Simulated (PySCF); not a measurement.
Gas-phase reaction: SiHF2 = SiF2 + H

Energies from PySCF, thermal terms from the rigid-rotor harmonic-oscillator model, ideal gas at 1 bar. † marks an energy on the PBE0/def2-TZVP geometry and frequencies; other levels use their own. MP2 and CCSD(T) freeze the core. 6-31G* has spherical d functions here. Open shells (unrestricted): SiHF2 (multiplicity 2), H (multiplicity 2); the rest are closed-shell singlets. B3LYP is the form with VWN-RPA correlation. SiHF2: computed as isolated molecules; such fragments, hydroxides, amides, oligomers or adducts are transient or little studied in the gas. MP2 isn't extrapolated to the basis-set limit; its ΔH°(298 K) is 162.8 kJ in def2-SVP and 175.5 kJ in def2-TZVPP. CCSD(T) isn't extrapolated to the basis-set limit; its ΔH°(298 K) is 160.5 kJ in def2-SVP and 174.6 kJ in def2-TZVPP. The harmonic model lacks anharmonicity and excited electronic states, which grow with temperature; levels with a mode under 35 cm⁻¹ are left out.

| level | ΔE electronic, kJ | ΔH°(298 K), kJ | ΔS°(298 K), J/K | ΔG°(2500 K), kJ |
|---|---|---|---|---|
| B3LYP/def2-TZVP† | 195 | 179 | 100 | -90 |
| CCSD(T)/def2-SVP† | 177 | 161 | 100 | -108 |
| CCSD(T)/def2-TZVPP† | 191 | 175 | 100 | -94 |
| HF/6-31G* | 178 | 159 | 100 | -113 |
| HF/def2-TZVP† | 193 | 176 | 100 | -92 |
| MP2/def2-TZVPP† | 192 | 175 | 100 | -93 |
| PBE/def2-SVP | 184 | 168 | 99 | -98 |
| PBE0/def2-QZVP† | 201 | 184 | 100 | -84 |
| PBE0/def2-TZVP | 200 | 184 | 100 | -84 |
| LDA/def2-TZVP† | 209 | 192 | 100 | -76 |
| ωB97M-V/def2-TZVP† | 176 | 159 | 100 | -109 |
ΔH° is lowest at HF/6-31G* and highest at LDA/def2-TZVP†. No reference value is set beside these.
